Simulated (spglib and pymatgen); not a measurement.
# Cs6Ti2O7 structure problem

An unreduced description of a crystal follows.

```yaml
crystal:
  lattice:
    - [-7.66712, -8.40997, 4.37431]
    - [-4.31088, -8.87259, -2.00076]
    - [-3.34726, -12.66538, 15.13291]
  atoms:
    - { symbol: Cs, position: [0.74138, 0.47129, 0.75772] }
    - { symbol: Cs, position: [0.10728, 0.89919, 0.82362] }
    - { symbol: Cs, position: [0.00118, 0.76789, 0.25772] }
    - { symbol: Cs, position: [0.38058, 0.40169, 0.68812] }
    - { symbol: Cs, position: [0.37168, 0.47179, 0.32362] }
    - { symbol: Cs, position: [0.38748, 0.81359, 0.49802] }
    - { symbol: Cs, position: [0.99428, 0.35599, 0.44782] }
    - { symbol: Cs, position: [0.39388, 0.90619, 0.99802] }
    - { symbol: Cs, position: [0.27448, 0.27039, 0.12222] }
    - { symbol: Cs, position: [0.98788, 0.26339, 0.94782] }
    - { symbol: Cs, position: [0.01008, 0.69779, 0.62222] }
    - { symbol: Cs, position: [0.64038, 0.69829, 0.18812] }
    - { symbol: O, position: [0.19088, 0.58479, 0.97292] }
    - { symbol: O, position: [0.68748, 0.87629, 0.25762] }
    - { symbol: O, position: [0.56978, 0.17839, 0.13462] }
    - { symbol: O, position: [0.32628, 0.80689, 0.18822] }
    - { symbol: O, position: [0.66518, 0.81459, 0.63462] }
    - { symbol: O, position: [0.31658, 0.25739, 0.88632] }
    - { symbol: O, position: [0.91158, 0.23899, 0.38632] }
    - { symbol: O, position: [0.05548, 0.36269, 0.75762] }
    - { symbol: O, position: [0.47018, 0.93059, 0.55952] }
    - { symbol: O, position: [0.69088, 0.08479, 0.47292] }
    - { symbol: O, position: [0.81198, 0.99119, 0.81122] }
    - { symbol: O, position: [0.71658, 0.35499, 0.31122] }
    - { symbol: O, position: [0.06518, 0.91219, 0.05952] }
    - { symbol: O, position: [0.69428, 0.29329, 0.68822] }
    - { symbol: Ti, position: [0.87208, 0.89599, 0.10772] }
    - { symbol: Ti, position: [0.47048, 0.04319, 0.60772] }
    - { symbol: Ti, position: [0.50968, 0.27359, 0.83812] }
    - { symbol: Ti, position: [0.91128, 0.12639, 0.33812] }
```

### Question
Determine the space group and list the independent atoms.

### Answer
Monoclinic, point group 2/m, Pearson symbol mP30; the primitive cell holds 30 atoms. Sites, in one of the equivalent choices of origin:

Space group P2₁/c (No. 14); a = 7.219 Å, b = 10.020 Å, c = 12.192 Å, α = 90.00°, β = 124.40°, γ = 90.00°

```csv
atom,site,symmetry,x,y,z
Cs,4e,1,0.6017,0.2152,0.2218
Cs,4e,1,0.0363,0.6493,0.4185
Cs,4e,1,0.2037,0.0251,0.4505
Ti,4e,1,0.3236,0.3652,0.3728
O,2b,-1,0.5000,0.5000,0.5000
O,4e,1,0.2592,0.4134,0.2117
O,4e,1,0.4932,0.2153,0.4272
O,4e,1,0.0681,0.3383,0.3658
```

Structure: Materials Project mp-770128, relaxed with DFT. (spglib and pymatgen; tolerance 0.01 Å.)
